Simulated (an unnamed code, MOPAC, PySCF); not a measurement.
Isomers of CH2S. Isolated molecules, 0 K electronic values unless said otherwise. One relaxed conformer stands for each flexible species; it need not be the lowest. Strings in code marks are SMILES.

Quantity: electronic energy of isomers of CH2S relative to `C=S`, in kcal/mol. Semi-empirical values (MOPAC) are differences of heats of formation.

Level 1: r2SCAN/cc-pVTZ // B3LYP-D3(BJ)/def2-TZVP (unnamed code)
Level 2: r2SCAN0/cc-pVTZ // B3LYP-D3(BJ)/def2-TZVP (unnamed code)
Level 3: PBE/6-31G* // B3LYP-D3(BJ)/def2-TZVP (PySCF)
Level 4: PM3 // B3LYP-D3(BJ)/def2-TZVP (MOPAC)

```
species                       level 1  level 2  level 3  level 4
----------------------------  -------  -------  -------  -------
`[CH]S` (H–C–S–H torsion 0°)     46.5     47.4     53.2     42.3
```
